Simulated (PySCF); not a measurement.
Gas-phase reaction: Si(OH)4 ⇌ SiO(OH)2 + 2 H + O

Computed with PySCF (xtb for GFN2) and rigid-rotor harmonic-oscillator thermochemistry at 1 bar. † marks an energy on the PBE0/def2-TZVP geometry and frequencies; other levels use their own. 6-31G* has spherical d functions here. Open shells (unrestricted): H (multiplicity 2), O (multiplicity 3, electronic degeneracy 9); the rest are closed-shell singlets. GFN2 has no spin-polarisation term. Spin-orbit splitting is ignored; it lowers the true energy and changes the entropy of O. B3LYP is the form with VWN-RPA correlation. SiO(OH)2: computed as isolated molecules; such fragments, hydroxides, amides, oligomers or adducts are transient or little studied in the gas. The harmonic model lacks anharmonicity and excited electronic states, which grow with temperature; levels with a mode under 35 cm⁻¹ are left out. Internal rotation in Si(OH)4, SiO(OH)2 is treated as a harmonic vibration of one conformer, which makes the entropy rough.

ΔH° and ΔS° at 298 K: B3LYP/6-31G* 1152 kJ, 356 J/K; BLYP/def2-TZVP† 1156 kJ, 354 J/K; GFN2-xTB 1468 kJ, 352 J/K.

**Question.** With the heat capacities included, give log10 K (1 bar) at 800, 1000, 1400, 1800, 2500 K from B3LYP/6-31G*, BLYP/def2-TZVP†, GFN2-xTB.

**Answer.** 
| T (K) | B3LYP/6-31G* | BLYP/def2-TZVP† | GFN2-xTB |
|---|---|---|---|
| 800 | -56.3 | -56.7 | -77.2 |
| 1000 | -41.2 | -41.5 | -57.9 |
| 1400 | -23.8 | -24.1 | -35.9 |
| 1800 | -14.2 | -14.5 | -23.7 |
| 2500 | -4.8 | -5.0 | -11.7 |
